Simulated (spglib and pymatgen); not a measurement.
Space group P6/mmm (No. 191); a = 8.927 Å, b = 8.927 Å, c = 3.875 Å, α = 90.00°, β = 90.00°, γ = 120.00°

| atom | site | symmetry | x | y | z |
|---|---|---|---|---|---|
| Yb | 1a | 6/mmm | 0.0000 | 0.0000 | 0.0000 |
| Yb | 2d | -6m2 | 0.3333 | 0.6667 | 0.5000 |
| Ga | 6k | m2m | 0.3230 | 0.3230 | 0.5000 |
| Ni | 3f | mmm | 0.0000 | 0.5000 | 0.0000 |
| Ni | 6l | mm2 | 0.1766 | 0.3532 | 0.0000 |

Generate every atomic position in the conventional cell.

18 atoms, in fractional coordinates:

| atom | x | y | z |
|---|---|---|---|
| Yb | 0.0000 | 0.0000 | 0.0000 |
| Yb | 0.3333 | 0.6667 | 0.5000 |
| Yb | 0.6667 | 0.3333 | 0.5000 |
| Ga | 0.0000 | 0.3230 | 0.5000 |
| Ga | 0.0000 | 0.6770 | 0.5000 |
| Ga | 0.3230 | 0.0000 | 0.5000 |
| Ga | 0.3230 | 0.3230 | 0.5000 |
| Ga | 0.6770 | 0.0000 | 0.5000 |
| Ga | 0.6770 | 0.6770 | 0.5000 |
| Ni | 0.0000 | 0.5000 | 0.0000 |
| Ni | 0.5000 | 0.0000 | 0.0000 |
| Ni | 0.5000 | 0.5000 | 0.0000 |
| Ni | 0.1766 | 0.3532 | 0.0000 |
| Ni | 0.1766 | 0.8234 | 0.0000 |
| Ni | 0.3532 | 0.1766 | 0.0000 |
| Ni | 0.6468 | 0.8234 | 0.0000 |
| Ni | 0.8234 | 0.1766 | 0.0000 |
| Ni | 0.8234 | 0.6468 | 0.0000 |

Coordinates from mp-1189384 of the Materials Project (computed, not measured). Worked out with spglib and pymatgen to 0.01 Å.
